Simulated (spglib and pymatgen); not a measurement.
Cs2PdCl4: one structure

A powder of Cs2PdCl4 is tetragonal.

Simulated powder pattern, Cu Kα, λ = 1.54184 Å (kinematic, ideal powder, no thermal factors, no anomalous dispersion; the 18 strongest lines at most, above 1 %, up to 2θ = 90°):

```tsv
2θ (°)	I/Imax (%)
11.79	41
16.70	20
22.41	19
23.70	22
25.39	100
30.54	35
33.76	41
38.53	15
42.71	43
45.73	8.4
47.81	7.8
48.49	13
52.14	22
55.52	13
62.09	7.7
63.57	11
66.58	14
72.58	8.8
```

Question: Assign Miller indices and find the cell.

Answer: Centring P, a = 7.509 Å, b = 7.509 Å, c = 4.673 Å, α = 90.00°, β = 90.00°, γ = 90.00°. Lines: 11.79° (100), 16.70° (110), 22.41° (101), 23.70° (200), 25.39° (111), 30.54° (201), 33.76° (220), 38.53° (002), 42.71° (311), 45.73° (202), 47.81° (321), 48.49° (400), 52.14° (222), 55.52° (331), 62.09° (113), 63.57° (402), 66.58° (511), 72.58° (313). The structure behind the pattern has space group P4/mmm (No. 123); the lines alone need not fix it.

Coordinates from mp-1078085 of the Materials Project (computed, not measured). (spglib and pymatgen; tolerance 0.01 Å.)
